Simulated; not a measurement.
## TaAs: one structure

```yaml
crystal:
  lattice:
    - [3.38048, 0.00000, 0.00000]
    - [-1.69024, 2.92758, 0.00000]
    - [0.00000, 0.00000, 7.07453]
  atoms:
    - { symbol: Ta, position: [0.00000, 0.00000, 0.00000] }
    - { symbol: Ta, position: [0.00000, 0.00000, 0.50000] }
    - { symbol: As, position: [0.33333, 0.66667, 0.25000] }
    - { symbol: As, position: [0.66667, 0.33333, 0.75000] }
```

Problem. Give the reciprocal lattice vectors (with 2π) and the volume of the Brillouin zone.

Solution. rows in 1/Å:
```
1.8587  1.0731  0.0000
0.0000  2.1462  0.0000
0.0000  0.0000  0.8881
```

Zone volume 3.543 Å⁻³.

Problem. How many irreducible k-points remain of a Γ-centred 18×18×6 mesh, with time reversal?

Solution. 148 of 1944.

Relaxed structure: PBE, not spin-polarised, no dispersion term. These elements were put into this structure type; it need not be a real phase. By spglib and pymatgen, symprec 0.01 Å.
